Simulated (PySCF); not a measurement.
Gas-phase reaction: 2 N + 2 H₂ + Si₂H₆ ⇌ 2 H₃SiNH₂

Energies from PySCF, thermal terms from the rigid-rotor harmonic-oscillator model, ideal gas at 1 bar. † marks an energy on the PBE0/def2-TZVP geometry and frequencies; other levels use their own. CCSD(T) freezes the core. Open shells (unrestricted): N (multiplicity 4); the rest are closed-shell singlets. H₃SiNH₂: computed as isolated molecules; such fragments, hydroxides, amides, oligomers or adducts are transient or little studied in the gas. CCSD(T) isn't extrapolated to the basis-set limit.

```tsv
level	ΔH°(298 K), kJ
BLYP/def2-TZVP†	-1119
CCSD(T)/def2-SVP†	-966
PBE/def2-SVP	?
PBE0/def2-TZVP	-1119
ωB97M-V/def2-TZVP†	?
```

Problem. What belongs in the gaps?

Solution. 
- PBE/def2-SVP, ΔH°(298 K), kJ: -1160
- ωB97M-V/def2-TZVP†, ΔH°(298 K), kJ: -1130
